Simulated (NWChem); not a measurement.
```
             SMILES   formula  geometry optimised at
-  ----------------  --------  ---------------------
A           O[SiH3]     SiH4O          PBE0/def2-SVP
B         C=C(Cl)Br  C2H2BrCl          PBE0/def2-SVP
C            PB(O)O    BPH4O2          PBE0/def2-SVP
D  F[C](F)(F)[GaH2]   CH2F3Ga          PBE0/def2-SVP
```

Q: Rank by vertical ionisation energy (ΔSCF), lowest first, as NWChem gives it at M06-2X/def2-SVP. Flexible species stand in one conformer each, which need not be the lowest.

A: C (9.44 eV), B (9.81 eV), D (11.22 eV), A (11.43 eV)
